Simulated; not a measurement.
DFT, LDA, plane waves, its soft PAW files of 3 December: Lu5Si3, supercell, atoms displaced (from the phase in space group 193, mp-11908) (Si12Lu20), 32 atoms. Basis and mesh were picked for this test and aren't claimed converged.

```json
{
 "cell": "8.19, 8.19, 12.31 Å; 90, 90, 120°",
 "distance_to_the_nearest_atom": "2.73 to 2.91 Å",
 "task": "single point",
 "k mesh": "2×2×2",
 "hamiltonian.xc": "lda",
 "kind_of_files": "paw",
 "scf.occupations.method": "gaussian",
 "scf.occupations.width": "0.05 eV",
 "output.forces": "true",
 "binding of workers (--pin)": "off",
 "k-point pools (--kpoint-pools)": "1",
 "memory maximum (--max-ram)": "8GiB",
 "accuracy": "medium (default)",
 "basis.precision": "auto (default)",
 "basis.xc_grid": "1 (default)",
 "scf.eigensolver.kind": "auto (default)",
 "scf.convergence.dr2_threshold": "7.14975e-07 (default)",
 "scf.lower_state_search": "light (default)",
 "k-points after symmetry": "8",
 "bands_at_the_start": "324",
 "electrons": "548",
 "plane waves at Γ": "14027",
 "cutoff (eV)": "420",
 "FFT grid": "60×60×90",
 "symmetry_operations": "1"
}
```

Settings of this run: scf.mixing.algorithm = broyden, scf.mixing.preconditioner = auto, scf.mixing.beta = 0.1, scf.algorithm = auto; 4 threads.

```tsv
iteration	dr2 (eV)	Hψ
1	6.39e0	11866
2	5.58e0	5175
3	4.34e-1	4551
4	3.11e-1	5052
5	5.72e-2	6132
6	2.91e-2	4563
7	4.83e-3	6122
8	4.16e-3	3587
9	2.26e-3	6127
10	1.89e-3	2262
11	1.62e-3	6787
12	8.54e-4	6012
13	4.24e-5	5040
14	4.54e-5	6229
15	3.81e-5	7630
16	1.00e-5	6822
17	8.28e-6	6942
18	6.89e-6	4448
19	7.70e-6	5466
20	2.87e-6	6609
21	7.26e-7	6378
22	2.45e-7	14757
23	1.26e-7	13101
24	6.54e-8	13390
25	3.01e-8	12304
```

It converged after 25 SCF iterations. The residual passes the threshold 3 iterations ahead of the end: the program's stop has further conditions (on the energy's change, on-site and spin residuals, and checks that can put off the close).

**Question.** The cycle is slow. Which setting should be changed?

**Answer.** One answer among several that fit: scf.mixing.beta = not set (13 SCF iterations), all else kept. The other changes of this size gave: scf.mixing.beta = 0.3 (14); scf.mixing.beta = 0.7 (14); scf.mixing.beta = 1 (16). With more settings changed, the fewest of all runs of this system: scf.mixing.algorithm = auto (default), scf.mixing.preconditioner = ldos, scf.mixing.beta = not set (10). In that run the program took: scf.eigensolver.kind band_cg, --slots 4. The change moves the result by: energy under 0.001 meV/atom, forces (largest component) 0.031 meV/Å. Counts are of single runs.

Keys are those of the program.
